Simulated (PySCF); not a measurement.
Gas-phase reaction: B₃O₃H₃ + 2 NF₃ = 3 BF₂OH + 2 N

Computed with PySCF (xtb for GFN2) and rigid-rotor harmonic-oscillator thermochemistry at 1 bar. † marks an energy on the PBE0/def2-TZVP geometry and frequencies; other levels use their own. MP2 freezes the core. 6-31G* has spherical d functions here. Open shells (unrestricted): N (multiplicity 4); the rest are closed-shell singlets. GFN2 has no spin-polarisation term. B3LYP is the form with VWN-RPA correlation. BF₂OH: computed as isolated molecules; such fragments, hydroxides, amides, oligomers or adducts are transient or little studied in the gas. MP2 isn't extrapolated to the basis-set limit; its ΔH°(298 K) is -1072.7 kJ in def2-SVP and -992.1 kJ in def2-TZVPP. The harmonic model lacks anharmonicity and excited electronic states, which grow with temperature; levels with a mode under 35 cm⁻¹ are left out. Internal rotation in BF₂OH is treated as a harmonic vibration of one conformer, which makes the entropy rough.

```json
[
 {"level": "B3LYP/6-31G*", "ΔE electronic, kJ": "-763", "ΔH°(298 K), kJ": "-758", "ΔS°(298 K), J/K": "316", "ΔG°(1800 K), kJ": "-1335"},
 {"level": "BLYP/def2-TZVP†", "ΔE electronic, kJ": "-732", "ΔH°(298 K), kJ": "-726", "ΔS°(298 K), J/K": "317", "ΔG°(1800 K), kJ": "-1308"},
 {"level": "GFN2-xTB", "ΔE electronic, kJ": "382", "ΔH°(298 K), kJ": "387", "ΔS°(298 K), J/K": "319", "ΔG°(1800 K), kJ": "-191"},
 {"level": "MP2/def2-TZVPP†", "ΔE electronic, kJ": "-997", "ΔH°(298 K), kJ": "-992", "ΔS°(298 K), J/K": "317", "ΔG°(1800 K), kJ": "-1574"},
 {"level": "PBE/def2-TZVP†", "ΔE electronic, kJ": "-656", "ΔH°(298 K), kJ": "-650", "ΔS°(298 K), J/K": "317", "ΔG°(1800 K), kJ": "-1232"},
 {"level": "PBE0/def2-QZVP†", "ΔE electronic, kJ": "-828", "ΔH°(298 K), kJ": "-823", "ΔS°(298 K), J/K": "317", "ΔG°(1800 K), kJ": "-1405"},
 {"level": "PBE0/def2-SVP†", "ΔE electronic, kJ": "-838", "ΔH°(298 K), kJ": "-833", "ΔS°(298 K), J/K": "317", "ΔG°(1800 K), kJ": "-1415"},
 {"level": "LDA/def2-TZVP†", "ΔE electronic, kJ": "-514", "ΔH°(298 K), kJ": "-508", "ΔS°(298 K), J/K": "317", "ΔG°(1800 K), kJ": "-1090"}
]
```
ΔH° is lowest at MP2/def2-TZVPP† and highest at GFN2-xTB. No reference value is set beside these.
